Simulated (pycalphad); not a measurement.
An equivalent pycalphad script:

```python
from pycalphad import Database, equilibrium, calculate, variables as v
import numpy as np
db = Database('COST507.tdb')
comps = ['CU', 'MG', 'VA']
phases = ['CUMG2', 'FCC_A1', 'HCP_A3', 'LAVES_C15', 'LIQUID']
eq = equilibrium(db, comps, phases, {v.X('MG'): 0.485, v.T: np.arange(1600, 349, -25), v.P: 101325, v.N: 1}, output=['HM', 'SM'])
```

Computed with pycalphad from the COST 507 light-alloy database (1999), at 1 atm. No gas phase is included, though pure Mg would boil below 1600 K. The data set is of 1999 and partly superseded. Amounts are mole fractions of atoms. Kinetics are ignored, which matters at the lower temperatures.

Results at three of the temperatures:

```
T = 1375.00 K, P = 101325 Pa, N = 1 mol of atoms
G = -90766 J/mol, H = 33145 J/mol, S = 90.12 J/(mol K)  (SER reference)
chemical potentials (J/mol): Cu -89539, Mg -92069
phase             fraction      x(Cu)      x(Mg)
LIQUID              1.0000     0.5150     0.4850
```

```
T = 1150.00 K, P = 101325 Pa, N = 1 mol of atoms
G = -71124 J/mol, H = 25862 J/mol, S = 84.34 J/(mol K)  (SER reference)
chemical potentials (J/mol): Cu -70192, Mg -72113
phase             fraction      x(Cu)      x(Mg)
LIQUID              1.0000     0.5150     0.4850
```

```
T = 400.00 K, P = 101325 Pa, N = 1 mol of atoms
G = -23992 J/mol, H = -7784 J/mol, S = 40.52 J/(mol K)  (SER reference)
chemical potentials (J/mol): Cu -27126, Mg -20665
phase             fraction      x(Cu)      x(Mg)
LAVES_C15           0.5456     0.6663     0.3337
CUMG2               0.4544     0.3333     0.6667
```

Changes of the phase set, refined by bisection:

| T (K) | phases above | phases below |
|---|---|---|
| 977.9 | LIQUID | LAVES_C15 + LIQUID |
| 825.4 | LAVES_C15 + LIQUID | CUMG2 + LAVES_C15 |

Database names, with the compositions (at.%) that they take in these runs: LAVES_C15: Cu 64-67 Mg 33-36; CUMG2: Mg 67 Cu 33.
